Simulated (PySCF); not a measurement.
Gas-phase reaction: 3 vinylsilane + 3 C4H10 (isobutane) → 3 Si(CH3)4 + 2 C3H6 (propylene)

Method: PySCF energies (xtb for GFN2) plus ideal-gas RRHO corrections (1 bar). † marks an energy on the PBE0/def2-TZVP geometry and frequencies; other levels use their own. MP2 freezes the core. 6-31G* has spherical d functions here. All species are closed-shell singlets. MP2 isn't extrapolated to the basis-set limit; its ΔH°(298 K) is -395.4 kJ in def2-SVP and -489.6 kJ in def2-TZVPP. The harmonic model lacks anharmonicity and excited electronic states, which grow with temperature; levels with a mode under 35 cm⁻¹ are left out. Internal rotation in vinylsilane, C4H10 (isobutane), Si(CH3)4, C3H6 (propylene) is treated as a harmonic vibration of one conformer, which makes the entropy rough.

| level | ΔE electronic, kJ | ΔH°(298 K), kJ | ΔS°(298 K), J/K | ΔG°(1800 K), kJ |
|---|---|---|---|---|
| GFN2-xTB | 48 | 94 | -109 | 259 |
| HF/6-31G* | -390 | -370 | -136 | -187 |
| MP2/def2-TZVPP† | -514 | -490 | -139 | -300 |
| PBE0/def2-TZVP | -513 | -488 | -139 | -299 |
| r2SCAN/def2-TZVP† | -533 | -508 | -139 | -318 |
| ωB97X-V/def2-TZVP† | -500 | -475 | -139 | -286 |
ΔH° is lowest at r2SCAN/def2-TZVP† and highest at GFN2-xTB. No reference value is set beside these.
